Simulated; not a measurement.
## Quick settings and what they miss: LaPd (P1, 4 atoms in the cell)

Self-consistent single point.

```
LaPd
1.0
    1.99297    -5.51707     0.00000
    1.99297     5.51707     0.00000
    0.00000     0.00000     4.65834
La Pd
2 2
Direct
  0.87496   0.14639   0.75610
  0.12820   0.85943   0.25056
  0.57645   0.40464   0.74866
  0.42040   0.58954   0.24468
```

Computed with LDA (PW92), PAW files made with PBE (plane waves).

Base settings: basis.ecutwfc = 30.9 Ry; kpoints.mp_grid.grid = 7 7 6; hamiltonian.xc = lda; hamiltonian.pseudopotentials = {kind: paw} (the program's default PAW files); scf.occupations.method = cold; scf.occupations.width = 0.0037 Ry.

Tight run (finer mesh or higher cutoff; not a proven limit): basis.ecutwfc: 30.9 Ry → 43.4 Ry; kpoints.mp_grid.grid: 7 7 6 → 10 10 9; scf.convergence.dr2_threshold: default (1e-07 eV) → 1e-09 eV. It gave Fermi level (on the code's own zero) 13.56 eV; pressure -5.23 GPa; largest force (vector length) 0.204 eV/Å.

Quick runs, as changes from the base:
- A: the base itself
- B: basis.ecutwfc: 30.9 Ry → 24.6 Ry; kpoints.mp_grid.grid: 7 7 6 → 6 6 6
- C: basis.ecutwfc: 30.9 Ry → 24.6 Ry; kpoints.mp_grid.grid: 7 7 6 → 2 2 2
- D: basis.ecutwfc: 30.9 Ry → 15.4 Ry; kpoints.mp_grid.grid: 7 7 6 → 4 4 4; scf.occupations.width: 0.0037 Ry → 0.0147 Ry; scf.convergence.dr2_threshold: default (1e-07 eV) → 0.0001 eV
- E: basis.ecutwfc: 30.9 Ry → 18.4 Ry; kpoints.mp_grid.grid: 7 7 6 → 1 1 1; hamiltonian.xc: lda → pbesol [PBEsol]
- F: basis.ecutwfc: 30.9 Ry → 21.7 Ry; kpoints.mp_grid.grid: 7 7 6 → 4 4 4

Energies are extrapolated to zero smearing width, which holds to low order in the width alone.

Dashes: time of C, D, E, F, under 30 s; energy of E, another energy zero.

† marks runs with another functional, U, potentials or spin treatment: their distance from the tight run is not a convergence error alone.

The count of work is k-points × plane waves × bands × iterations; it is no time. Core times come from one kind of shared machine and are given to one figure; runs under 30 s give none.

Pressures in the table are the program's without its Pulay estimate, at a fixed set of plane waves; the tight run's value above holds the estimate.

The starting cell comes from a database of computed structures (which also holds hypothetical and non-ambient phases and stackings), without a prior relaxation at this level. Its atoms were displaced at random from the sites of space group no. 63. Spin polarisation is off. In the base run, with a pressure of about -5 GPa the cell is away from its equilibrium volume at this level.

```tsv
run	energy less tight (meV/atom)	pressure less tight (GPa)	largest miss in a force vector (eV/Å)	count of work / tight	core time / tight (rough)
A	1.7	0.01	0.052	0.18	0.2
B	21.4	-1.35	0.014	0.090	0.1
C	-53.1	-3.00	0.331	0.0064	–
D	3804.1	-115.08	0.251	0.011	–
E†	–	-43.19	0.773	0.00070	–
F	139.8	-6.87	0.059	0.024	–
```

Among the runs at the tight run's level, the energy misses run from 1.7 to 3804.1 meV/atom.

Keys are those of the program.
